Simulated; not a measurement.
## NiGe structure problem

```cif
data_GeNi
_chemical_formula_sum 'Ni1 Ge1'
_space_group_name_H-M_alt 'P-6m2'
_space_group_IT_number 187
_space_group_name_Hall 'P -6 2'
_cell_length_a 3.57194
_cell_length_b 3.57194
_cell_length_c 2.63723
_cell_angle_alpha 90.000
_cell_angle_beta 90.000
_cell_angle_gamma 120.000
loop_
_atom_site_label
_atom_site_type_symbol
_atom_site_symmetry_multiplicity
_atom_site_Wyckoff_symbol
_atom_site_fract_x
_atom_site_fract_y
_atom_site_fract_z
_atom_site_occupancy
Ni1 Ni 1 a 0.00000 0.00000 0.00000 1
Ge1 Ge 1 f 0.66667 0.33333 0.50000 1
```

Which lines does a powder of this crystal give with Cu Kα radiation (λ = 1.54184 Å)?

Simulated powder pattern, Cu Kα, λ = 1.54184 Å (kinematic, ideal powder, no thermal factors, no anomalous dispersion; the 30 strongest lines at most, above 1 %, up to 2θ = 90°):

```tsv
2θ (°)	d (Å)	I/Imax (%)	hkl
28.86	3.093	59	(1 0 -1 0)
45.18	2.007	100	(1 0 -1 1)
51.14	1.786	46	(1 1 -2 0)
59.79	1.547	7.1	(2 0 -2 0)
70.60	1.334	25	(2 0 -2 1)
71.56	1.319	5.3	(0002)
78.92	1.213	6.1	(1 0 -1 2)
82.50	1.169	5.4	(2 1 -3 0)
```

The structure was relaxed: PBE, not spin-polarised, no dispersion term. These elements were put into this structure type; it need not be a real phase. Analysis: spglib and pymatgen, 0.01 Å.
